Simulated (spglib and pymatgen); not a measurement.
Here is the system:

```cif
data_Ge2Ir3La
_chemical_formula_sum 'La1 Ge2 Ir3'
_space_group_name_H-M_alt 'P 1'
_space_group_IT_number 1
_cell_length_a 5.69417
_cell_length_b 5.69417
_cell_length_c 3.85580
_cell_angle_alpha 90.000
_cell_angle_beta 90.000
_cell_angle_gamma 120.000
loop_
_space_group_symop_operation_xyz
  'x, y, z'
loop_
_atom_site_label
_atom_site_type_symbol
_atom_site_fract_x
_atom_site_fract_y
_atom_site_fract_z
_atom_site_occupancy
La1 La 0.00000 0.00000 0.00000 1
Ge1 Ge 0.33333 0.66667 0.00000 1
Ge2 Ge 0.66667 0.33333 0.00000 1
Ir1 Ir 0.50000 0.00000 0.50000 1
Ir2 Ir 0.50000 0.50000 0.50000 1
Ir3 Ir 0.00000 0.50000 0.50000 1
```

Question: Determine the space group and list the independent atoms.

Answer: Hexagonal, point group 6/mmm, Pearson symbol hP6; the primitive cell holds 6 atoms. Sites, in one of the equivalent choices of origin:

Space group P6/mmm (No. 191); a = b = 5.6942 Å, c = 3.8558 Å, α = β = 90.00°, γ = 120.00°

| atom | site | symmetry | x | y | z |
|---|---|---|---|---|---|
| La | 1a | 6/mmm | 0.0000 | 0.0000 | 0.0000 |
| Ge | 2c | -6m2 | 0.3333 | 0.6667 | 0.0000 |
| Ir | 3g | mmm | 0.5000 | 0.5000 | 0.5000 |

Coordinates from mp-1018746 of the Materials Project (computed, not measured). Analysis: spglib and pymatgen, 0.01 Å.
